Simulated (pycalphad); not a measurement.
All values are pycalphad results on the COST 507 light-alloy database (1999) (1 atm), not direct measurements. The data set is of 1999 and partly superseded. Diffusion is slow at the low end, where real alloys seldom reach equilibrium.

## Al-0.1414Li-29.79Cu (wt.%): equilibrium cooling sequence

```csv
T (K),phases above,phases below
836.6,LIQUID,FCC_A1 + LIQUID
818.5,FCC_A1 + LIQUID,ALCU_THETA + FCC_A1 + LIQUID
814.1,ALCU_THETA + FCC_A1 + LIQUID,ALCU_THETA + FCC_A1
705.1,ALCU_THETA + FCC_A1,ALCULI_TB + ALCU_THETA + FCC_A1
```

Changes were sought between steps of 20 K, so a narrower field can be missed.

Database names, with the compositions (at.%) that they take in these runs: ALCU_THETA: Al 67 Cu 32; ALCULI_TB: Al 60 Cu 32 Li 8. FCC_A1 is fcc.
